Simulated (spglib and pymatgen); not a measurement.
A powder of DyInAu is hexagonal.

Simulated powder pattern, Mo Kα, λ = 0.71073 Å (kinematic, ideal powder, no thermal factors, no anomalous dispersion; the 18 strongest lines at most, above 1 %, up to 2θ = 45°):

| 2θ (°) | I/Imax (%) |
|---|---|
| 10.64 | 15 |
| 11.88 | 11 |
| 14.73 | 79 |
| 15.97 | 100 |
| 16.29 | 32 |
| 18.49 | 51 |
| 19.23 | 41 |
| 20.40 | 28 |
| 24.53 | 12 |
| 26.21 | 17 |
| 27.66 | 33 |
| 28.41 | 11 |
| 28.91 | 41 |
| 32.76 | 14 |
| 33.28 | 12 |
| 35.23 | 12 |
| 41.41 | 13 |
| 44.47 | 11 |

Q: Assign Miller indices and find the cell.

A: Centring P, a = 7.663 Å, b = 7.663 Å, c = 4.014 Å, α = 90.00°, β = 90.00°, γ = 120.00°. Lines: 10.64° (1 1 -2 0), 11.88° (1 0 -1 1), 14.73° (1 1 -2 1), 15.97° (2 0 -2 1), 16.29° (2 1 -3 0), 18.49° (3 0 -3 0), 19.23° (2 1 -3 1), 20.40° (0002), 24.53° (3 1 -4 1), 26.21° (2 1 -3 2), 27.66° (3 0 -3 2), 28.41° (4 1 -5 0), 28.91° (3 2 -5 1), 32.76° (5 0 -5 1), 33.28° (2 0 -2 3), 35.23° (4 1 -5 2), 41.41° (3 2 -5 3), 44.47° (5 2 -7 2). The structure behind the pattern has space group P-62m (No. 189); the lines alone need not fix it.

Structure: Materials Project mp-22177, relaxed with DFT. (spglib and pymatgen; tolerance 0.01 Å.)
